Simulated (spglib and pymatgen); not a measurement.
Simulated powder pattern, Cu Kα1, λ = 1.54056 Å (kinematic, ideal powder, no thermal factors, no anomalous dispersion; the 14 strongest lines at most, above 1 %, up to 2θ = 90°):

```json
[
 {"2θ (°)": "14.36", "I/Imax (%)": "25"},
 {"2θ (°)": "14.72", "I/Imax (%)": "20"},
 {"2θ (°)": "16.98", "I/Imax (%)": "100"},
 {"2θ (°)": "18.09", "I/Imax (%)": "24"},
 {"2θ (°)": "19.18", "I/Imax (%)": "33"},
 {"2θ (°)": "29.74", "I/Imax (%)": "18"},
 {"2θ (°)": "30.38", "I/Imax (%)": "36"},
 {"2θ (°)": "30.91", "I/Imax (%)": "34"},
 {"2θ (°)": "31.41", "I/Imax (%)": "27"},
 {"2θ (°)": "33.59", "I/Imax (%)": "16"},
 {"2θ (°)": "34.35", "I/Imax (%)": "16"},
 {"2θ (°)": "45.16", "I/Imax (%)": "16"},
 {"2θ (°)": "49.57", "I/Imax (%)": "17"},
 {"2θ (°)": "50.63", "I/Imax (%)": "18"}
]
```

Task: Pick the candidate that matches the pattern.
A. CsP7, Pbcm (No. 57), a = 9.3006 Å, b = 9.6935 Å, c = 9.7451 Å, α = β = γ = 90.00°
B. Li3P7, P2₁2₁2₁ (No. 19), a = 7.6194 Å, b = 9.7984 Å, c = 10.4871 Å, α = β = γ = 90.00°
C. LiMg3, Pmm2 (No. 25), a = 3.1699 Å, b = 5.0499 Å, c = 5.4097 Å, α = β = γ = 90.00°
D. LiMg3, I4/mmm (No. 139), a = b = 4.5464 Å, c = 8.4844 Å, α = β = γ = 90.00°

Result: B, Li3P7, P2₁2₁2₁ (No. 19), a = 7.6194 Å, b = 9.7984 Å, c = 10.4871 Å, α = β = γ = 90.00°

Other candidates: CsP7, DFT-relaxed, Materials Project mp-1201790; LiMg3, DFT-relaxed, Materials Project mp-1094567; LiMg3, DFT-relaxed, Materials Project mp-1016222.

The structure is the DFT-relaxed one (GGA, GGA+U or r2SCAN) of Materials Project entry mp-28336. (spglib and pymatgen; tolerance 0.01 Å.)
